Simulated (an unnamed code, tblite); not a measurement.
Bond stretch in SMILES O. The O1–H3 bond (O1 also carries H; H3 carries nothing else) is varied alone, starting from the PBE0/def2-TZVP optimised geometry.

Methods: GFN2-xTB, 300 K electronic temperature (tblite); MRCISD+Q = FIC MRCISD+Q on CASSCF(8,6)/cc-pVTZ, frozen core (unnamed code).

Energies relative to the lowest point of each curve near equilibrium, in kJ/mol; the last columns give the difference from MRCISD+Q:

```json
[
 {"R / Å": "0.77", "GFN2-xTB": "140.7", "MRCISD+Q": "146.1", "GFN2-xTB − MRCISD+Q": "-5.4"},
 {"R / Å": "0.83", "GFN2-xTB": "54.6", "MRCISD+Q": "57.9", "GFN2-xTB − MRCISD+Q": "-3.3"},
 {"R / Å": "0.85", "GFN2-xTB": "36.8", "MRCISD+Q": "39.2", "GFN2-xTB − MRCISD+Q": "-2.3"},
 {"R / Å": "0.91", "GFN2-xTB": "6.4", "MRCISD+Q": "6.7", "GFN2-xTB − MRCISD+Q": "-0.3"},
 {"R / Å": "0.93", "GFN2-xTB": "2.2", "MRCISD+Q": "2.2", "GFN2-xTB − MRCISD+Q": "0.0"},
 {"R / Å": "0.96", "GFN2-xTB": "0.0", "MRCISD+Q": "0.0", "GFN2-xTB − MRCISD+Q": "0.0"},
 {"R / Å": "1.00", "GFN2-xTB": "3.2", "MRCISD+Q": "4.0", "GFN2-xTB − MRCISD+Q": "-0.9"},
 {"R / Å": "1.01", "GFN2-xTB": "4.8", "MRCISD+Q": "6.1", "GFN2-xTB − MRCISD+Q": "-1.2"},
 {"R / Å": "1.05", "GFN2-xTB": "14.3", "MRCISD+Q": "17.6", "GFN2-xTB − MRCISD+Q": "-3.2"},
 {"R / Å": "1.12", "GFN2-xTB": "38.8", "MRCISD+Q": "47.2", "GFN2-xTB − MRCISD+Q": "-8.4"},
 {"R / Å": "1.20", "GFN2-xTB": "74.2", "MRCISD+Q": "89.9", "GFN2-xTB − MRCISD+Q": "-15.7"},
 {"R / Å": "1.30", "GFN2-xTB": "123.7", "MRCISD+Q": "148.6", "GFN2-xTB − MRCISD+Q": "-24.9"},
 {"R / Å": "1.45", "GFN2-xTB": "201.3", "MRCISD+Q": "235.4", "GFN2-xTB − MRCISD+Q": "-34.1"},
 {"R / Å": "1.56", "GFN2-xTB": "256.4", "MRCISD+Q": "292.5", "GFN2-xTB − MRCISD+Q": "-36.1"},
 {"R / Å": "1.74", "GFN2-xTB": "338.3", "MRCISD+Q": "368.9", "GFN2-xTB − MRCISD+Q": "-30.6"},
 {"R / Å": "1.94", "GFN2-xTB": "414.2", "MRCISD+Q": "427.9", "GFN2-xTB − MRCISD+Q": "-13.7"},
 {"R / Å": "2.13", "GFN2-xTB": "471.5", "MRCISD+Q": "463.0", "GFN2-xTB − MRCISD+Q": "8.5"},
 {"R / Å": "2.38", "GFN2-xTB": "527.3", "MRCISD+Q": "488.2", "GFN2-xTB − MRCISD+Q": "39.2"},
 {"R / Å": "2.58", "GFN2-xTB": "559.2", "MRCISD+Q": "498.4", "GFN2-xTB − MRCISD+Q": "60.8"},
 {"R / Å": "2.85", "GFN2-xTB": "588.5", "MRCISD+Q": "505.0", "GFN2-xTB − MRCISD+Q": "83.4"},
 {"R / Å": "3.34", "GFN2-xTB": "614.6", "MRCISD+Q": "508.9", "GFN2-xTB − MRCISD+Q": "105.7"}
]
```

GFN2-xTB is furthest from MRCISD+Q at 3.34 (105.7 kJ/mol, above); its mean absolute difference over the points is 22.8 kJ/mol.
